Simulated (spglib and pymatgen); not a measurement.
## MnCu2GeS4 in Pmn2₁

Space group Pmn2₁ (No. 31); a = 7.593 Å, b = 6.504 Å, c = 6.240 Å, α = β = γ = 90.00°

| atom | site | symmetry | x | y | z |
|---|---|---|---|---|---|
| Mn | 2a | m.. | 0.5000 | 0.1591 | 0.0023 |
| Cu | 4b | 1 | 0.2488 | 0.6752 | 0.0095 |
| Ge | 2a | m.. | 0.0000 | 0.1735 | 0.0020 |
| S | 4b | 1 | 0.2582 | 0.6590 | 0.3772 |
| S | 2a | m.. | 0.0000 | 0.1839 | 0.3668 |
| S | 2a | m.. | 0.5000 | 0.1573 | 0.3868 |

All Ge atoms are moved by 0.15 Å along [110], the rest is kept.

Problem. What space group results, and how do the sites split?

Solution. Triclinic, point group 1 (order 1, from 4), Pearson symbol aP16. Geometry alone; nothing is said of energy. Sites in one of the equivalent settings:

Space group P1 (No. 1); a = 6.2396 Å, b = 6.5045 Å, c = 7.5932 Å, α = β = γ = 90.00°

```tsv
atom	site	symmetry	x	y	z
Mn	1a	1	0.4977	0.1591	0.0000
Mn	1a	1	0.9977	0.8409	0.5000
Cu	1a	1	0.9905	0.3248	0.7512
Cu	1a	1	0.4905	0.6752	0.7488
Cu	1a	1	0.9905	0.3248	0.2488
Cu	1a	1	0.4905	0.6752	0.2512
Ge	1a	1	0.4980	0.1585	0.4850
Ge	1a	1	0.9980	0.8115	0.9850
S	1a	1	0.6228	0.3410	0.7418
S	1a	1	0.1228	0.6590	0.7582
S	1a	1	0.6228	0.3410	0.2582
S	1a	1	0.1228	0.6590	0.2418
S	1a	1	0.6332	0.8161	0.0000
S	1a	1	0.1332	0.1839	0.5000
S	1a	1	0.1132	0.1573	0.0000
S	1a	1	0.6132	0.8427	0.5000
```

Structure: Materials Project mp-20474, relaxed with DFT. (spglib and pymatgen; tolerance 0.01 Å.)
